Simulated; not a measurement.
# Adsorbates on Ag(111) at a quarter monolayer

Which adsorbates raise and which lower the work function of Ag(111), and does electronegativity tell?

Set-up. Plane waves with PAW datasets (the program's set soft_2), PBE; unreconstructed slabs of 4 layers at the tabulated experimental lattice constant with the lower two held, one adsorbate in a 2×2 cell relaxed from the site named, 6×6 k-points (12×12 for the clean 1×1 cell), 18 Å of vacuum, dipole correction. The dipole per adsorbate is the change of the cell's dipole; electronegativities are Pauling's.

The runs side by side:

```tsv
system	starting site	electronegativity, adsorbate less metal	clean (eV)	covered (eV)	change (eV)	dipole per adsorbate (D)
Cs/Ag(111)	fcc	−1.14	4.47	1.86	−2.61	+1.98
K/Ag(111)	fcc	−1.11	4.47	1.88	−2.59	+1.97
Na/Ag(111)	fcc	−1.00	4.47	1.94	−2.53	+1.92
Li/Ag(111)	fcc	−0.95	4.47	2.22	−2.25	+1.69
La/Ag(111)	fcc	−0.83	4.47	2.40	−2.07	+1.65
Mg/Ag(111)	fcc	−0.62	4.47	3.16	−1.31	+1.02
Si/Ag(111)	fcc	−0.03	4.47	4.80	+0.33	−0.20
I/Ag(111)	fcc	+0.73	4.47	4.97	+0.51	−0.36
B/Ag(111)	fcc	+0.11	4.47	5.02	+0.55	−0.41
P/Ag(111)	fcc	+0.26	4.47	5.37	+0.90	−0.62
Br/Ag(111)	fcc	+1.03	4.47	5.38	+0.91	−0.67
C/Ag(111)	fcc	+0.62	4.47	5.39	+0.92	−0.68
S/Ag(111)	fcc	+0.65	4.47	5.59	+1.12	−0.84
Cl/Ag(111)	fcc	+1.23	4.47	5.62	+1.15	−0.85
O/Ag(111)	fcc	+1.51	4.47	5.71	+1.24	−0.92
F/Ag(111)	fcc	+2.05	4.47	5.84	+1.37	−1.01
```

**Answer.** The change runs from −2.61 eV (Cs/Ag(111)) to +1.37 eV (F/Ag(111)); falls of over 0.15 eV: 6, rises: 10, in between: 0. Over all rows it follows the electronegativity of the adsorbate closely (correlation 0.92); among the 10 adsorbates with an electronegativity over 1.8 alone the correlation is 0.82. Of the 8 adsorbates whose electronegativity passes the metal's by 0.25 or more, 8 raise it by over 0.15 eV. A positive dipole has its positive end outwards. Worked for Cs/Ag(111): +1.98 D is +0.412 e·Å, one in 29.0 Å², and the Helmholtz step −180.95 V·Å × p/A is −2.58 eV against a change of −2.61 eV; what is left is a shift on the thin slab's other side.

**Limits.** In La/Ag(111) the run itself pulled a metal atom over 0.6 Å out of the top layer, so the surface is rebuilt. One starting site was run; real layers may sit elsewhere, sink into the surface or rebuild it. Changes under about 0.15 eV are within the error of slabs this thin. The runs are without spin. The table is a selection: not every member that was run is listed.

Measured cost of this study's runs, whether or not they are used above (PBE, cutoff 420 eV), on shared hosts:

| run | formula | atoms | k-mesh | hardware | runs | wall time |
| --- | --- | --- | --- | --- | --- | --- |
| relaxation of atoms | Ag; Ag4S | 4 to 5 | 12×12×1 | 4 threads of AMD EPYC 9R45 (Zen 5) | 4 | 2.8 to 6.2 s each |
| relaxation of atoms and DOS | CsAg16; NaAg16; Ag16S | 17 | 6×6×1 | 4 threads of AMD EPYC 9R45 (Zen 5) | 3 | 41 to 46 s each |
| relaxation of atoms | various | 4 to 37 | 4×4×1 to 12×12×1 | 4 threads of Arm Neoverse V2 | 6 | 8.3 s to 11 min each |
| relaxation of atoms and DOS | various | 17 to 18 | 6×6×1 | 4 threads of Arm Neoverse V2 | 4 | 1.8 to 4.4 min each |
| relaxation of atoms | various | 4 to 37 | 4×4×1 to 12×12×1 | 4 threads of Arm Neoverse V1 | 9 | 11 s to 30 min each |
| relaxation of atoms and DOS | various | 17 to 18 | 6×6×1 | 4 threads of Arm Neoverse V1 | 5 | 2 to 7 min each |
| relaxation of atoms | various | 4 to 37 | 4×4×1 to 12×12×1 | 4 threads of Intel Xeon Platinum 8259CL at 2.50GHz (Skylake/Cascade Lake) | 11 | 9.9 s to 11 min each |
| relaxation of atoms and DOS | various | 17 to 18 | 6×6×1 | 4 threads of Intel Xeon Platinum 8259CL at 2.50GHz (Skylake/Cascade Lake) | 7 | 91 s to 6.4 min each |
| relaxation of atoms | Ag; Ag4I | 4 to 5 | 12×12×1 | 4 threads of Intel Xeon 6975P-C (Granite Rapids) | 2 | 4.8 to 21 s each |
| relaxation of atoms and DOS | Ag16I | 17 | 6×6×1 | 4 threads of Intel Xeon 6975P-C (Granite Rapids) | 1 | 51 s |
| relaxation of atoms | Ag; Ag4Cl | 4 to 5 | 12×12×1 | 4 threads of Arm Neoverse N1 | 2 | 18 to 32 s each |
| relaxation of atoms and DOS | Ag16Cl | 17 | 6×6×1 | 4 threads of Arm Neoverse N1 | 1 | 3.3 min |

[Logs are printed without paths, hosts, clocks, repeated set-up lines and the standing remarks that a program may print on its own settings, such as how far it seeks lower states.]
